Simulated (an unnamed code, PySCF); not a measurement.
Gas-phase reaction (SMILES): CCCS → [CH2]CC + [SH] (HS); the C-S bond at the site shown breaks (other sites are not compared here).

Structures are relaxed separately at B3LYP-D3(BJ)/def2-TZVP in the unnamed code, one conformer each, not searched for the lowest. Valence correlation only, unless marked. UHF or UKS for open shells. No spin-orbit coupling. No relativistic terms. CBS(X,Y): correlation extrapolated as X^-3; Hartree-Fock from the larger set. The bracket is a focal-point correction in the basis named. Thermal terms are rigid-rotor harmonic-oscillator values from B3LYP-D3(BJ) frequencies (PySCF) at 298.15 K and 1 atm. 1 Eh = 627.5095 kcal/mol.

```json
[
 {"species": "CCCS", "E, RI-MP2/CBS(cc-pV(T+d)Z,cc-pV(Q+d)Z)+[CCSD(T)-MP2]/cc-pV(T+d)Z (unnamed code) (Eh)": "-516.74696", "E, PBE0-D4/def2-TZVPD (unnamed code + dftd4) (Eh)": "-517.10192", "H - E (Eh)": "0.11001"},
 {"species": "[CH2]CC", "E, RI-MP2/CBS(cc-pV(T+d)Z,cc-pV(Q+d)Z)+[CCSD(T)-MP2]/cc-pV(T+d)Z (unnamed code) (Eh)": "-118.30302", "E, PBE0-D4/def2-TZVPD (unnamed code + dftd4) (Eh)": "-118.36391", "H - E (Eh)": "0.09416"},
 {"species": "[SH] (HS)", "E, RI-MP2/CBS(cc-pV(T+d)Z,cc-pV(Q+d)Z)+[CCSD(T)-MP2]/cc-pV(T+d)Z (unnamed code) (Eh)": "-398.31600", "E, PBE0-D4/def2-TZVPD (unnamed code + dftd4) (Eh)": "-398.61351", "H - E (Eh)": "0.00936"}
]
```

Task: Work out ΔE and ΔH at 298.15 K at the first level, then ΔH at the second.

Result: 
1. ΔE = [(-118.30302) + (-398.31600)] - [(-516.74696)] = 0.12794 Eh = 80.3 kcal/mol at RI-MP2/CBS(cc-pV(T+d)Z,cc-pV(Q+d)Z)+[CCSD(T)-MP2]/cc-pV(T+d)Z.
2. The terms H - E add up to -0.00649 Eh, so ΔH = (0.12794 + (-0.00649))×627.5095 = 76.2 kcal/mol.
3. At PBE0-D4/def2-TZVPD the same steps give ΔE = 78.1 and ΔH = 74.1 kcal/mol, a shift of -2.1 from the first level.
4. These values are not checked against measurement here, since the tables used lack a sound gas-phase enthalpy of formation for at least one species.
